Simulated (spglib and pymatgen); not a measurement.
```cif
data_Fe4O12Tm4
_chemical_formula_sum 'Tm4 Fe4 O12'
_space_group_name_H-M_alt 'Pnma'
_space_group_IT_number 62
_space_group_name_Hall '-P 2ac 2n'
_cell_length_a 5.61182
_cell_length_b 7.67266
_cell_length_c 5.27252
_cell_angle_alpha 90.000
_cell_angle_beta 90.000
_cell_angle_gamma 90.000
loop_
_atom_site_label
_atom_site_type_symbol
_atom_site_symmetry_multiplicity
_atom_site_Wyckoff_symbol
_atom_site_fract_x
_atom_site_fract_y
_atom_site_fract_z
_atom_site_occupancy
Tm1 Tm 4 c 0.07161 0.25000 0.97889 1
Fe1 Fe 4 b 0.00000 0.00000 0.50000 1
O1 O 8 d 0.19200 0.56367 0.18892 1
O2 O 4 c 0.45108 0.25000 0.12507 1
```

Q: Do the factor-group analysis of the Γ-point phonons.

A: Point group mmm, 20 atoms in the primitive cell, 60 modes. Γ = 7Ag + 5B1g + 7B2g + 5B3g + 8Au + 10B1u + 8B2u + 10B3u. Acoustic: B1u + B2u + B3u. IR active: 9B1u + 7B2u + 9B3u. Raman active: 7Ag + 5B1g + 7B2g + 5B3g. Silent: 8Au. (Labels as in phonopy's character tables, standard setting.)

Q: Can this crystal be polar, piezoelectric or chiral, and how many independent tensor components has it?

A: 
- Point group = mmm
- Centre of inversion = yes
- Chiral (Sohncke) group = no
- Spontaneous polarisation = forbidden
- Dielectric tensor = 3 independent; non-zero ε11, ε22, ε33
- Piezoelectric tensor = all zero
- Elastic tensor = 9 independent; non-zero C11, C12, C13, C22, C23, C33, C44, C55, C66

(Cartesian frame: a along x, b in the xy plane; Voigt indices.)

Structure: Materials Project mp-20651, relaxed with DFT. Analysis: spglib and pymatgen, 0.01 Å.
